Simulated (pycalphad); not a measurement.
Source of the numbers: pycalphad with the COST 507 light-alloy database (1999); pressure 1 atm. The database dates from 1999; later assessments differ in places, in temperatures and in the compounds included. Phase fractions are per mole of atoms. Kinetics are ignored, which matters at the lower temperatures.

Give the equilibrium state of Al-61.58Cu (at.%) at 610 K.


```
T = 610.00 K, P = 101325 Pa, N = 1 mol of atoms
G = -43010 J/mol, H = -12810 J/mol, S = 49.51 J/(mol K)  (SER reference)
chemical potentials (J/mol): Al -49858, Cu -38737
phase             fraction      x(Al)      x(Cu)
ALCU_DELTA          0.7101     0.4000     0.6000
GAMMA_D83           0.2899     0.3455     0.6545
```

Give the equilibrium state of Al-61.58Cu (at.%) at 1210 K.


```
T = 1210.00 K, P = 101325 Pa, N = 1 mol of atoms
G = -80547 J/mol, H = 14302 J/mol, S = 78.39 J/(mol K)  (SER reference)
chemical potentials (J/mol): Al -81551, Cu -79920
phase             fraction      x(Al)      x(Cu)
BCC_A2              0.6977     0.3703     0.6297
LIQUID              0.3023     0.4163     0.5837
```

Database names, with the compositions (at.%) that they take in these runs: GAMMA_D83: Cu 63-66 Al 34-37; ALCU_DELTA: Cu 60 Al 40. BCC_A2 is bcc.
